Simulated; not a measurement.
# Mg on Ag(100): change of the work function, part 3 of 5

How does Mg on the hollow site change the work function of Ag(100) as the layer fills?

Plane-wave DFT, PBE, built-in PAW (the session's first sound run).

So far, work function, upper face (eV): step 2 (the clean slab) 4.20; step 3 (37 atoms, coverage 0.111 ML, cell 3x3) 3.73.

## Step 4: Adsorbate added, k-mesh 5×5×1, coverage 0.25 ML

System of this step: Mg/Ag(100). The cell holds 17 atoms: 16 Ag and 1 Mg. Its edges and angles: a = 5.784 Å, b = 5.784 Å, c = 26.433 Å, α = 90.0°, β = 90.0°, γ = 90.0°. Vacuum lies along c.

Another coverage, to see how the dipoles act on each other as their distance changes.

input.yaml

```yaml
crystal:
  lattice:
    - [5.7841334702, 0.0, 0.0]
    - [0.0, 5.7841334702, 0.0]
    - [0.0, 0.0, 26.4326307921]
  atoms:
    - { symbol: Ag, position: [0.25, 0.25, 0.3404882424] }
    - { symbol: Ag, position: [0.0, 0.0, 0.4178547374] }
    - { symbol: Ag, position: [0.25, 0.25, 0.4978392352] }
    - { symbol: Ag, position: [0.0, 0.0, 0.5763158359] }
    - { symbol: Ag, position: [0.25, 0.75, 0.3404882424] }
    - { symbol: Ag, position: [0.0, 0.5, 0.4178547374] }
    - { symbol: Ag, position: [0.25, 0.75, 0.4978392352] }
    - { symbol: Ag, position: [0.0, 0.5, 0.5763158359] }
    - { symbol: Ag, position: [0.75, 0.25, 0.3404882424] }
    - { symbol: Ag, position: [0.5, 0.0, 0.4178547374] }
    - { symbol: Ag, position: [0.75, 0.25, 0.4978392352] }
    - { symbol: Ag, position: [0.5, 0.0, 0.5763158359] }
    - { symbol: Ag, position: [0.75, 0.75, 0.3404882424] }
    - { symbol: Ag, position: [0.5, 0.5, 0.4178547374] }
    - { symbol: Ag, position: [0.75, 0.75, 0.4978392352] }
    - { symbol: Ag, position: [0.5, 0.5, 0.5763158359] }
    - { symbol: Mg, position: [0.25, 0.25, 0.6595117576] }
kpoints:
  mp_grid: { grid: [5, 5, 1] }
hamiltonian:
  xc: pbe
scf:
  occupations: { method: fermi_dirac, width: 0.1 }
  convergence: { dr2_threshold: 1.0e-08 }
efield:
  axis: 3
  dipole_correction: true
  ramp_position: 0.97
  ramp_width: 0.06
relax:
  f_tol: 0.02
  max_steps: 60
  constraints: [{ sites: [0, 1, 4, 5, 8, 9, 12, 13] }]
output:
  bader: true
  dos: { projected: true, e_range: [-8, 4] }
  write_potential: true
  write_density: true
  volumetric_format: npy
  elf: true
```

Run with:

```console
dft run input.yaml --threads 4 --pin off --max-ram 12288MiB --backend cpu --events-out ev --progress --plain --runs-dir out
```

Numbers of over 12 decimals in the logs are rounded to 6 here.

Output:

```text
[...]
Crystal: 17 atoms, lattice volume = 884.335 Å³
Basis set: ecut = 420 eV, 17373 PW (Γ), exchange–correlation on 80×80×360 points (8 copies of the dense FFT grid, shifted against one another)
Bands: 189, of which v1, the nominal top of the filled ones, is band 157 counted from 1 (156 counted from 0)
Symmetry: 8 space group operations
[...]
k-points: 6 of 25
[...]
SCF iter   1: F=—  HF=-123369.040674 eV  |F-HF|=—  |Δ(HF+E_count)|=         —  Δρ=1.63e-3  dr2=6.58e-1  ethr=1.77e-3  p=0.250 e·Å  D=5.12e-2 V/Å  ΔV_dip=-1.35 eV  dr2_dipole=3.50e-1  V_vac-E_F(+/−)=2.92/4.27 eV  ⟨swp⟩=7.0  Hψ=4607  notcnv=0  defer=50
[...]
SCF iter   9: F=-123369.013738 eV  HF=-123369.013738 eV  |F-HF|=8.44e-9  |Δ(HF+E_count)|=   2.21e-8  Δρ=8.30e-7  dr2=7.63e-9  ethr=3.18e-12  p=0.155 e·Å  D=3.17e-2 V/Å  ΔV_dip=-0.84 eV  dr2_dipole=1.58e-10  V_vac-E_F(+/−)=3.40/4.24 eV  ⟨swp⟩=18.3  Hψ=8732  notcnv=0
SCF 1 converged in 9 iterations: F = -123369.013738 eV  dr2 = 7.63e-9
[...]
relax step   1: F+E_penalty+E_count = -123369.01373787 eV  Δ(F+E_penalty+E_count) = +0.000e0 eV  max|allowed force component| = 5.936e-1 eV/Å  Δτ_max = 0.0000 Å  (9 SCF iters, accepted)
[...]
SCF iter   9: F=-123369.097021 eV  HF=-123369.097021 eV  |F-HF|=8.57e-9  |Δ(HF+E_count)|=   3.83e-8  Δρ=5.52e-7  dr2=2.86e-9  ethr=3.18e-12  p=0.162 e·Å  D=3.31e-2 V/Å  ΔV_dip=-0.88 eV  dr2_dipole=6.33e-11  V_vac-E_F(+/−)=3.37/4.25 eV  ⟨swp⟩=14.0  Hψ=7495  notcnv=0
SCF 2 converged in 9 iterations: F = -123369.097021 eV  dr2 = 2.86e-9
relax step   2: F+E_penalty+E_count = -123369.09702087 eV  Δ(F+E_penalty+E_count) = -8.328e-2 eV  max|allowed force component| = 4.263e-1 eV/Å  Δτ_max = 0.0785 Å  (9 SCF iters, accepted)
SCF iter   1: F=—  HF=-123369.142188 eV  |F-HF|=—  |Δ(HF+E_count)|=         —  Δρ=1.13e-3  dr2=1.72e-2  ethr=6.84e-5  p=0.162 e·Å  D=3.31e-2 V/Å  ΔV_dip=-0.88 eV  dr2_dipole=2.40e-4  V_vac-E_F(+/−)=3.37/4.24 eV  ⟨swp⟩=7.0  Hψ=4019  notcnv=0  defer=93
[...]
SCF iter   9: F=-123369.137906 eV  HF=-123369.137906 eV  |F-HF|=9.24e-9  |Δ(HF+E_count)|=   3.12e-8  Δρ=7.64e-7  dr2=7.88e-9  ethr=3.18e-12  p=0.166 e·Å  D=3.40e-2 V/Å  ΔV_dip=-0.90 eV  dr2_dipole=4.54e-10  V_vac-E_F(+/−)=3.36/4.26 eV  ⟨swp⟩=13.8  Hψ=7517  notcnv=0
SCF 3 converged in 9 iterations: F = -123369.137906 eV  dr2 = 7.88e-9
[...]
relax step   3: F+E_penalty+E_count = -123369.13790591 eV  Δ(F+E_penalty+E_count) = -4.089e-2 eV  max|allowed force component| = 6.544e-2 eV/Å  Δτ_max = 0.1975 Å  (9 SCF iters, accepted)
[...]
relax step   4: F+E_penalty+E_count = -123369.14152147 eV  Δ(F+E_penalty+E_count) = -3.616e-3 eV  max|allowed force component| = 2.511e-2 eV/Å  Δτ_max = 0.0268 Å  (8 SCF iters, accepted)
SCF iter   1: F=—  HF=-123369.142136 eV  |F-HF|=—  |Δ(HF+E_count)|=         —  Δρ=7.90e-5  dr2=5.70e-5  ethr=2.28e-7  p=0.166 e·Å  D=3.39e-2 V/Å  ΔV_dip=-0.90 eV  dr2_dipole=9.33e-7  V_vac-E_F(+/−)=3.36/4.26 eV  ⟨swp⟩=3.2  Hψ=2440  notcnv=0  defer=28
[...]
SCF iter   6: F=-123369.141674 eV  HF=-123369.141674 eV  |F-HF|=5.09e-10  |Δ(HF+E_count)|=   2.63e-9  Δρ=6.41e-7  dr2=4.34e-9  ethr=3.18e-12  p=0.165 e·Å  D=3.38e-2 V/Å  ΔV_dip=-0.89 eV  dr2_dipole=3.88e-11  V_vac-E_F(+/−)=3.36/4.26 eV  ⟨swp⟩=11.2  Hψ=7471  notcnv=0
SCF 5 converged in 6 iterations: F = -123369.141674 eV  dr2 = 4.34e-9
relax step   5: F+E_penalty+E_count = -123369.14167370 eV  Δ(F+E_penalty+E_count) = -1.522e-4 eV  max|allowed force component| = 1.798e-3 eV/Å  Δτ_max = 0.0065 Å  (6 SCF iters, accepted)
[...]
SCF converged after 6 iterations
Free energy (F): -123369.141674 eV
[...]
Internal energy: -123368.952374 eV  (E = F + TS)
E sigma→0 (E₀):  -123369.047024 eV
Entropy (-TS):   -0.189300 eV (-11.135 meV/atom)
Fermi energy:    3.001396 eV
Dipole field:    D = 0.033843 V/Å  (p = 0.165398 e·Å, saw-weighted, corrected)
Work function:   Φ+ = 3.3618 eV   Φ− = 4.2564 eV
[...]
--- Forces (eV/Å), atoms counted from 1 ---
  atom   1  Ag     0.00000000     0.00000000    -0.11282870
  atom   2  Ag    -0.00977117    -0.00977117     0.12015721
  atom   3  Ag     0.00000000     0.00000000     0.00128405
  atom   4  Ag    -0.00033165    -0.00033165     0.00034087
  atom   5  Ag     0.00000000     0.00000000    -0.11369836
  atom   6  Ag    -0.00977117     0.00977117     0.12015721
  atom   7  Ag     0.00000000     0.00000000    -0.00019581
  atom   8  Ag    -0.00033165     0.00033165     0.00034087
  atom   9  Ag     0.00000000     0.00000000    -0.11369836
  atom  10  Ag     0.00977117    -0.00977117     0.12015721
  atom  11  Ag     0.00000000     0.00000000    -0.00019581
  atom  12  Ag     0.00033165    -0.00033165     0.00034087
  atom  13  Ag     0.00000000     0.00000000    -0.14191394
  atom  14  Ag     0.00977117     0.00977117     0.12015721
  atom  15  Ag     0.00000000     0.00000000     0.00101077
  atom  16  Ag     0.00033165     0.00033165     0.00034087
  atom  17  Mg     0.00000000     0.00000000    -0.00179771
  max |Σ_I F_I| component: 4.15e-5 eV/Å
--- Band table (eV; the first three rows and the last of 6) ---
  k-point 0: bands = [... 153 lower, 2.5536, 2.5785, 2.5917, 2.7601, 3.0032, 3.1371, 3.1371, 3.5250, ... 28 higher]
  k-point 1: bands = [... 153 lower, 1.9155, 2.7936, 2.8200, 2.9190, 3.2361, 3.4869, 3.7769, 4.4497, ... 28 higher]
  k-point 2: bands = [... 153 lower, 1.7604, 2.6826, 3.3285, 3.3617, 3.7234, 4.0073, 4.1117, 4.1457, ... 28 higher]
  k-point 5: bands = [... 153 lower, 1.0487, 1.1232, 1.8194, 2.0149, 2.6947, 2.8457, 3.5474, 3.8385, ... 28 higher]
--- Relaxed structure (5 steps of the walk, 5 accepted, 0 SCFs on fresh bases) ---
  F+E_penalty+E_count = -123369.14167370 eV   max|allowed force component| = 1.798e-3 eV/Å
  atoms:
    - { symbol: Ag, position: [0.250000, 0.250000, 0.340488] }
    - { symbol: Ag, position: [0.0, 0.0, 0.417855] }
    - { symbol: Ag, position: [0.250000, 0.250000, 0.497415] }
    - { symbol: Ag, position: [-0.00289927, -0.00289927, 0.578513] }
    - { symbol: Ag, position: [0.250000, 0.750000, 0.340488] }
    - { symbol: Ag, position: [0.0, 0.500000, 0.417855] }
    - { symbol: Ag, position: [0.250000, 0.750000, 0.498291] }
    - { symbol: Ag, position: [-0.00289927, 0.502899, 0.578513] }
    - { symbol: Ag, position: [0.750000, 0.250000, 0.340488] }
    - { symbol: Ag, position: [0.500000, 0.0, 0.417855] }
    - { symbol: Ag, position: [0.750000, 0.250000, 0.498291] }
    - { symbol: Ag, position: [0.502899, -0.00289927, 0.578513] }
    - { symbol: Ag, position: [0.750000, 0.750000, 0.340488] }
    - { symbol: Ag, position: [0.500000, 0.500000, 0.417855] }
    - { symbol: Ag, position: [0.750000, 0.750000, 0.498208] }
    - { symbol: Ag, position: [0.502899, 0.502899, 0.578513] }
    - { symbol: Mg, position: [0.250000, 0.250000, 0.648557] }
--- Bader charges: 17 sites ---
  site symbol  charge [e]  shift [e]
     0     Ag     -0.0224     0.0000
     1     Ag      0.0206     0.0000
     2     Ag      0.0073     0.0000
     3     Ag     -0.2363     0.0001
     4     Ag     -0.0199     0.0000
     5     Ag      0.0206     0.0000
     6     Ag      0.0048     0.0000
     7     Ag     -0.2363     0.0001
     8     Ag     -0.0199     0.0000
     9     Ag      0.0206     0.0000
    10     Ag      0.0048     0.0000
    11     Ag     -0.2363     0.0001
    12     Ag     -0.0170     0.0000
    13     Ag      0.0206     0.0000
    14     Ag     -0.0048     0.0000
    15     Ag     -0.2363     0.0001
    16     Mg      0.9300     0.0002
  estimated error of the sums over rays = 2.6e-4 e
```

It took 3.3 min on 4 threads of Intel Xeon Platinum 8175M at 2.50GHz (Skylake/Cascade Lake), shared host; peak memory 3.7 GiB.

The steps of the relaxation:

| step | energy less that of the first step (eV) | largest force component (eV/Å) |
| --- | --- | --- |
| 1 | 0.0000 | 0.5936 |
| 2 | -0.0833 | 0.4263 |
| 3 | -0.1242 | 0.0654 |
| 4 | -0.1278 | 0.0251 |
| 5 | -0.1279 | 0.0018 |

Forces are held to the 8 operations that the run works with; a distortion that breaks them can't arise in this run.

The atoms that moved most (Å):

| atom | dx | dy | dz | length |
| --- | --- | --- | --- | --- |
| Mg17 | 0.000 | 0.000 | -0.290 | 0.290 |
| Ag16 | 0.017 | 0.017 | 0.058 | 0.063 |
| Ag12 | 0.017 | -0.017 | 0.058 | 0.063 |
| Ag8 | -0.017 | 0.017 | 0.058 | 0.063 |
| Ag4 | -0.017 | -0.017 | 0.058 | 0.063 |
| Ag7 | 0.000 | 0.000 | 0.012 | 0.012 |
| Ag11 | 0.000 | 0.000 | 0.012 | 0.012 |
| Ag3 | 0.000 | 0.000 | -0.011 | 0.011 |

Final coordinates:

```xyz
17
Lattice="5.7841 0.0000 0.0000 0.0000 5.7841 0.0000 0.0000 0.0000 26.4326" Properties=species:S:1:pos:R:3
Ag    1.4460    1.4460    9.0000
Ag    0.0000    0.0000   11.0450
Ag    1.4460    1.4460   13.1480
Ag   -0.0168   -0.0168   15.2916
Ag    1.4460    4.3381    9.0000
Ag    0.0000    2.8921   11.0450
Ag    1.4460    4.3381   13.1711
Ag   -0.0168    2.9088   15.2916
Ag    4.3381    1.4460    9.0000
Ag    2.8921    0.0000   11.0450
Ag    4.3381    1.4460   13.1711
Ag    2.9088   -0.0168   15.2916
Ag    4.3381    4.3381    9.0000
Ag    2.8921    2.8921   11.0450
Ag    4.3381    4.3381   13.1690
Ag    2.9088    2.9088   15.2916
Mg    1.4460    1.4460   17.1431
```

Numbers from this step:

```yaml
energy_at_zero_smearing: -123369.0470 eV
work_function_upper_face: 3.362 eV
work_function_lower_face: 4.256 eV
dipole_along_the_normal: 0.1654 e·Å
step_between_the_vacuum_levels: -0.8946 eV
```

The density of states has structure finer than the step of the table below, so its rows give means over 0.5 eV, whole bins alone (the curve runs from -8 to 1.98 eV). Peaks (eV: height): -5.14: 82.0, -5.05: 86.6, -4.90: 126, -4.42: 78.3, -3.34: 81.6, -3.10: 75.2, -2.98: 91.7.

Table of density of states by energy, zero at the Fermi level; means over each step:

| energy (eV) | density of states (states/eV a cell) |
| --- | --- |
| -7.5 | 0 |
| -7.0 | 0.989 |
| -6.5 | 2.03 |
| -6.0 | 22.7 |
| -5.5 | 49.3 |
| -5.0 | 51.1 |
| -4.5 | 54.8 |
| -4.0 | 52.3 |
| -3.5 | 59.8 |
| -3.0 | 41.2 |
| -2.5 | 4.61 |
| -2.0 | 5.36 |
| -1.5 | 3.59 |
| -1.0 | 4.64 |
| -0.5 | 4.48 |
| 0.0 | 6.39 |
| 0.5 | 4.82 |
| 1.0 | 6.61 |
| 1.5 | 5.32 |

Projected DOS per atom over height of the atomic layer and energy from the Fermi level. Layers: Ag4 Ag4 Ag4 Ag4 Mg from below.

Ten even steps from '_' (0.00 states/eV) to '@' (4.42 states/eV), each cell a mean:
```
__________
__________
________..
__________
__________
__________
__________
__________
__________
__________
--::::..__
@@@@%%**__
@@++##@@__
@@++**@@__
**####%%__
++++++##__
++%%##**__
..++++::__
__________
__________
__________
__________
```
Columns: height of the atomic layer (Å) from 9 to 17.1 (not evenly spaced); rows upwards: energy from the Fermi level (eV) from -7.96 to 1.95.

Electrostatic potential energy in the ca plane at fractional y = 0.250, with atoms of Ag and Mg within 0.2 Å of it. With pseudopotentials it is smooth inside the atoms' cores, unlike the true potential.

Ten even steps from '0' (-37 eV) to '9' (7 eV), each cell a mean:
```
98889999999998889999999999999999999999999999
75347999999864458999999999999999999999999999
51014899999730026899999999999999999999999999
30002799999620004899999999999999999999999999
51014899999730026999999999999999999999999999
75447999999864458999999999999999999999999999
98889999999998889999999999999999999999999999
99899999999999899999999999999999999999999999
87668999999986679999999877789999999999999999
63125899999742237999998622478999999999999999
40003799999620015899997300068999999999999999
40003799999620015899997300068999999999999999
63125899999742237999998622478999999999999999
87678999999986679999999877789999999999999999
99999999999999999999999999999999999999999999
```
Columns run along c (16.0 Å, from fractional 0.31 to 0.92 of the cell; values clipped at the 3rd and 97th percentile), rows up along a (5.8 Å). Atoms in or near the plane, at fractional coordinates: Ag at (0.34, 0.25), Ag at (0.50, 0.25), Ag at (0.34, 0.75), Ag at (0.50, 0.75), Mg at (0.65, 0.25).

ELF in the ca plane at fractional y = 0.250, with atoms of Ag and Mg within 0.2 Å of it. It is the smooth field of the valence electrons, not physical close to the nuclei.

Ten even steps from '0' (0.00) to '9' (0.93), each cell a mean:
```
12221111111212211111122344555532100000000000
23442111111134432111112222222100000000000000
46764211111256753111111111000000000000000000
47875211111358864111111110000000000000000000
46764211111246753111111111000000000000000000
23432111111124432111112222222110000000000000
12221111111212211111122344555532100000000000
11111211112211111111123444578876421000000000
22322111111122321111223211148998642100000000
35553211111245542111222123215999863100000000
46875211111357863111221233413999864200000000
46875211111357863111221233413999864200000000
35553211111245542111222133205999863100000000
22322111111122321111223210148998642100000000
11111211112211111111123444578876421000000000
```
Columns run along c (16.0 Å, from fractional 0.31 to 0.92 of the cell), rows up along a (5.8 Å). Atoms in or near the plane, at fractional coordinates: Ag at (0.34, 0.25), Ag at (0.50, 0.25), Ag at (0.34, 0.75), Ag at (0.50, 0.75), Mg at (0.65, 0.25).

Valence density in the ca plane at fractional y = 0.250, with atoms of Ag and Mg within 0.2 Å of it. It is the smooth field of the valence electrons, not physical close to the nuclei.

Values in units of 1e0 e/Å³, 8 rows by 16 columns, each cell a mean:
```
0.7 0.7 0.2 0.2 0.5 0.9 0.2 0.2 0.1 0.0 0.0 0.0 0.0 0.0 0.0 0.0
7.5 6.2 0.2 0.1 4.7 9.0 0.3 0.1 0.0 0.0 0.0 0.0 0.0 0.0 0.0 0.0
5.2 4.3 0.2 0.1 3.2 6.2 0.2 0.1 0.0 0.0 0.0 0.0 0.0 0.0 0.0 0.0
0.3 0.3 0.2 0.2 0.3 0.4 0.2 0.2 0.1 0.0 0.0 0.0 0.0 0.0 0.0 0.0
0.7 0.6 0.2 0.2 0.5 0.8 0.2 0.2 0.2 0.2 0.0 0.0 0.0 0.0 0.0 0.0
7.5 6.3 0.2 0.1 5.0 8.7 0.2 0.1 3.0 7.9 0.0 0.0 0.0 0.0 0.0 0.0
5.1 4.3 0.2 0.1 3.4 5.9 0.2 0.1 1.6 4.3 0.0 0.0 0.0 0.0 0.0 0.0
0.3 0.3 0.2 0.2 0.3 0.4 0.2 0.2 0.1 0.1 0.0 0.0 0.0 0.0 0.0 0.0
```
Columns run along c (16.0 Å, from fractional 0.31 to 0.92 of the cell), rows up along a (5.8 Å). Atoms in or near the plane, at fractional coordinates: Ag at (0.34, 0.25), Ag at (0.50, 0.25), Ag at (0.34, 0.75), Ag at (0.50, 0.75), Mg at (0.65, 0.25).

The relaxation took 5 steps and lowered the energy by 0.13 eV; the largest force on the free atoms ends at 0.0018 eV/Å.

By hand: a sheet of dipoles makes a step −p/(ε₀A) in the electron's potential. With e/ε₀ = 180.95 V·Å, p = 0.1654 e·Å and A = 33.46 Å², that is −180.95 × (0.1654) / 33.46 = -0.895 eV, and the two vacuum levels of the run differ by -0.895 eV.

The covered face has 3.36 eV, -0.84 eV against the clean one; the bare back face has moved by +0.06 eV, a measure of how thin the slab is.

## Step 5: The covered slab, k-mesh 5×5×1, coverage 0.5 ML

System of this step: Mg/Ag(100). The cell holds 18 atoms: 16 Ag and 2 Mg. Its edges and angles: a = 5.784 Å, b = 5.784 Å, c = 26.433 Å, α = 90.0°, β = 90.0°, γ = 90.0°. Vacuum lies along c.

Another coverage, to see how the dipoles act on each other as their distance changes.

Edit input.yaml of step 4 so:

```diff
@@ -23,2 +23,3 @@
     - { symbol: Mg, position: [0.25, 0.25, 0.6595117576] }
+    - { symbol: Mg, position: [0.75, 0.75, 0.6595117576] }
 kpoints:
@@ -45,2 +46 @@
   volumetric_format: npy
-  elf: true
```

Output:

```text
[...]
Crystal: 18 atoms, lattice volume = 884.335 Å³
Basis set: ecut = 420 eV, 17373 PW (Γ), exchange–correlation on 80×80×360 points (8 copies of the dense FFT grid, shifted against one another)
Bands: 195, of which v1, the nominal top of the filled ones, is band 162 counted from 1 (161 counted from 0)
Symmetry: 16 space group operations
[...]
2     Ag     -0.0074     0.0000
     3     Ag     -0.4607     0.0001
     4     Ag     -0.0233     0.0000
     5     Ag      0.0216     0.0000
     6     Ag     -0.0082     0.0000
     7     Ag     -0.4607     0.0001
[...]
14     Ag     -0.0074     0.0000
    15     Ag     -0.4607     0.0001
    16     Mg      0.9352     0.0002
    17     Mg      0.9352     0.0002
  estimated error of the sums over rays = 3.5e-4 e
[key lines of the parts left out:]
SCF converged after 8 iterations
Free energy (F): -125293.123052 eV
Fermi energy:    3.385644 eV
Dipole field:    D = 0.040823 V/Å  (p = 0.199507 e·Å, saw-weighted, corrected)
Work function:   Φ+ = 3.1034 eV   Φ− = 4.1824 eV
```

The job ended after 2.6 min (4 threads; peak memory 3.8 GiB).

Relaxation path:

| step | energy less that of the first step (eV) | largest force component (eV/Å) |
| --- | --- | --- |
| 1 | 0.0000 | 0.5644 |
| 2 | -0.1380 | 0.3987 |
| 3 | -0.2086 | 0.1048 |
| 4 | -0.2156 | 0.0042 |

The run keeps the 16 symmetry operations that it works with, so distortions that break them were not tested.

The atoms that moved most (Å):

| atom | dx | dy | dz | length |
| --- | --- | --- | --- | --- |
| Mg18 | 0.000 | 0.000 | -0.250 | 0.250 |
| Mg17 | 0.000 | 0.000 | -0.250 | 0.250 |
| Ag4 | 0.000 | 0.000 | 0.057 | 0.057 |
| Ag8 | 0.000 | 0.000 | 0.057 | 0.057 |
| Ag16 | 0.000 | 0.000 | 0.057 | 0.057 |
| Ag12 | 0.000 | 0.000 | 0.057 | 0.057 |
| Ag3 | 0.000 | 0.000 | -0.013 | 0.013 |
| Ag15 | 0.000 | 0.000 | -0.013 | 0.013 |

The relaxed structure:

```xyz
18
Lattice="5.7841 0.0000 0.0000 0.0000 5.7841 0.0000 0.0000 0.0000 26.4326" Properties=species:S:1:pos:R:3
Ag    1.4460    1.4460    9.0000
Ag    0.0000    0.0000   11.0450
Ag    1.4460    1.4460   13.1460
Ag    0.0000    0.0000   15.2905
Ag    1.4460    4.3381    9.0000
Ag    0.0000    2.8921   11.0450
Ag    1.4460    4.3381   13.1719
Ag    0.0000    2.8921   15.2905
Ag    4.3381    1.4460    9.0000
Ag    2.8921    0.0000   11.0450
Ag    4.3381    1.4460   13.1719
Ag    2.8921    0.0000   15.2905
Ag    4.3381    4.3381    9.0000
Ag    2.8921    2.8921   11.0450
Ag    4.3381    4.3381   13.1460
Ag    2.8921    2.8921   15.2905
Mg    1.4460    1.4460   17.1824
Mg    4.3381    4.3381   17.1824
```

The relaxation took 4 steps and lowered the energy by 0.22 eV; the largest force on the free atoms ends at 0.0042 eV/Å.

The covered face has 3.10 eV, -1.10 eV against the clean one; the bare back face has moved by -0.01 eV, a measure of how thin the slab is.

(Part 3 of 5 ends here.)

[Logs are printed without paths, hosts, clocks, repeated set-up lines and the standing remarks that a program may print on its own settings, such as how far it seeks lower states.]

[Hosts, paths, dates, database ids (printed as entryN), source tags and the programs' standing remarks are cut or masked in the printed files.]

[Maps of the electrostatic potential energy from the program leave out the sawtooth potential of an applied field or a dipole correction, so their vacuum need not be flat; planar profiles and work functions include it.]

[The density of states shown here was stored with 400 of the rows of the run's finer table, so its peaks can read low, often by over a quarter, or be missed, and its means over a window can be off by a tenth or more.]
